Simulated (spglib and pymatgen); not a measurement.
```cif
data_Fe8K2Sb24
_chemical_formula_sum 'K2 Fe8 Sb24'
_space_group_name_H-M_alt 'Im-3'
_space_group_IT_number 204
_space_group_name_Hall '-I 2 2 3'
_cell_length_a 9.20504
_cell_length_b 9.20504
_cell_length_c 9.20504
_cell_angle_alpha 90.000
_cell_angle_beta 90.000
_cell_angle_gamma 90.000
loop_
_atom_site_label
_atom_site_type_symbol
_atom_site_symmetry_multiplicity
_atom_site_Wyckoff_symbol
_atom_site_fract_x
_atom_site_fract_y
_atom_site_fract_z
_atom_site_occupancy
K1 K 2 a 0.00000 0.00000 0.00000 1
Fe1 Fe 8 c 0.25000 0.25000 0.25000 1
Sb1 Sb 24 g 0.00000 0.33781 0.16016 1
```

Q: Which lines does a powder of this crystal give with neutron radiation (λ = 1.5401 Å)?

A: Simulated powder pattern, neutron, λ = 1.5401 Å (kinematic, ideal powder, no thermal factors, coherent scattering alone; the 30 strongest lines at most, above 1 %, up to 2θ = 90°):

```csv
2θ (°),d (Å),I/Imax (%),hkl
19.26,4.603,41,(200)
27.37,3.254,29,(220)
30.68,2.911,94,(301)+(310)
33.69,2.657,8.6,(222)
36.48,2.460,46,(312)+(321)
39.10,2.301,14,(400)
41.58,2.170,6.7,(330)+(411)
43.94,2.058,94,(420)+(402)
46.21,1.963,10,(332)
48.39,1.879,100,(422)
50.50,1.805,38,(431)+(413)
56.49,1.627,5.9,(440)
58.39,1.579,31,(530)+(433)
60.26,1.534,9.3,(600)+(442)
62.09,1.493,12,(523)+(611)
63.89,1.455,37,(602)+(620)
67.41,1.388,43,(622)
69.14,1.357,46,(613)+(631)
70.84,1.329,25,(444)
72.53,1.302,15,(543)+(534)
74.21,1.277,25,(640)+(604)
75.87,1.253,6.2,(633)+(712)
77.51,1.230,18,(624)+(642)
79.15,1.209,26,(730)+(703)
82.40,1.169,19,(723)+(651)
84.02,1.151,9.6,(800)
87.23,1.116,66,(644)+(802)
88.84,1.100,26,(653)+(635)
```

Coordinates from mp-1212045 of the Materials Project (computed, not measured). By spglib and pymatgen, symprec 0.01 Å.
